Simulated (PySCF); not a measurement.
Gas-phase reaction: CH₄ + 2 C₄H₁₀ (isobutane) → 3 C₃H₈

Energies from PySCF (xtb for GFN2), thermal terms from the rigid-rotor harmonic-oscillator model, ideal gas at 1 bar. Table values come from the NASA 1993 polynomials. † marks an energy on the PBE0/def2-TZVP geometry and frequencies; other levels use their own. MP2 and CCSD(T) freeze the core. All species are closed-shell singlets. MP2 isn't extrapolated to the basis-set limit; its ΔH°(298 K) is 28.7 kJ in def2-SVP and 31.1 kJ in def2-TZVPP. CCSD(T) isn't extrapolated to the basis-set limit. The harmonic model lacks anharmonicity and excited electronic states, which grow with temperature; levels with a mode under 35 cm⁻¹ are left out. Internal rotation in C₄H₁₀ (isobutane), C₃H₈ is treated as a harmonic vibration of one conformer, which makes the entropy rough.

log10 K (1 bar standard state):

```
T (K)  table  CCSD(T)/def2-SVP†  GFN2-xTB  MP2/def2-TZVPP†  PBE/def2-TZVP†  ωB97X-V/def2-TZVP†
-----  -----  -----------------  --------  ---------------  --------------  ------------------
800     -0.4               -0.1      -0.1             -0.4             0.5                 0.1
1200     0.2                0.4       0.4              0.2             0.8                 0.5
1400     0.3                0.5       0.5              0.3             0.9                 0.6
1600     0.4                0.6       0.6              0.5             0.9                 0.7
1800     0.5                0.7       0.7              0.6             1.0                 0.8
```
Ten kJ in ΔG° is worth 0.65 decades in K at 800 K and 0.29 at 1800 K.
